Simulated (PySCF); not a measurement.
Gas-phase reaction: GaBr3 ⇌ GaBr + Br2

Energies from PySCF, thermal terms from the rigid-rotor harmonic-oscillator model, ideal gas at 1 bar. † marks an energy on the PBE0/def2-TZVP geometry and frequencies; other levels use their own. 6-31G* has spherical d functions here. All species are closed-shell singlets. Br, Ga: all electrons, no relativistic terms. The harmonic model lacks anharmonicity and excited electronic states, which grow with temperature; levels with a mode under 35 cm⁻¹ are left out. Soft modes under 120 cm⁻¹ make the harmonic entropy rough for GaBr3.

```csv
level,"ΔE electronic, kJ","ΔH°(298 K), kJ","ΔS°(298 K), J/K","ΔG°(1400 K), kJ"
BLYP/def2-TZVP†,255,252,136,69
HF/6-31G*,335,331,139,145
PBE0/def2-TZVP,323,319,136,136
r2SCAN/def2-TZVP†,341,338,136,155
ωB97X-V/def2-TZVP†,338,334,136,151
```
ΔH° is lowest at BLYP/def2-TZVP† and highest at r2SCAN/def2-TZVP†. No reference value is set beside these.
